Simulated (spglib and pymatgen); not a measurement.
Simulated powder pattern, Co Kα, λ = 1.79026 Å (kinematic, ideal powder, no thermal factors, no anomalous dispersion; the 14 strongest lines at most, above 1 %, up to 2θ = 90°):

```tsv
2θ (°)	I/Imax (%)
18.43	95
28.74	100
30.01	28
33.25	21
33.44	7.7
38.27	22
45.39	9.6
47.73	7.0
47.87	22
56.67	19
56.93	8.6
57.54	11
59.53	11
77.39	13
```

Pick the candidate that matches the pattern.
A) V3H4NO7, C2/m (No. 12), a = 16.5349 Å, b = 3.8009 Å, c = 12.5333 Å, α = γ = 90.00°, β = 127.60°
B) TcH4NO4, I4₁/a, origin choice 1 (No. 88), a = b = 6.2580 Å, c = 12.4458 Å, α = β = γ = 90.00°
C) NiH4(NO4)2, P2₁/c (No. 14), a = 5.9127 Å, b = 6.2540 Å, c = 8.5592 Å, α = γ = 90.00°, β = 90.93°
D) LiH6NO6, Cmcm (No. 63), a = 6.9391 Å, b = 12.6856 Å, c = 6.0686 Å, α = β = γ = 90.00°

B, TcH4NO4, I4₁/a, origin choice 1 (No. 88), a = b = 6.2580 Å, c = 12.4458 Å, α = β = γ = 90.00°

Other candidates: V3H4NO7, DFT-relaxed, Materials Project mp-1192720; NiH4(NO4)2, DFT-relaxed, Materials Project mp-1193552; LiH6NO6, DFT-relaxed, Materials Project mp-23906.

Structure: Materials Project mp-23925, relaxed with DFT. Worked out with spglib and pymatgen to 0.01 Å.
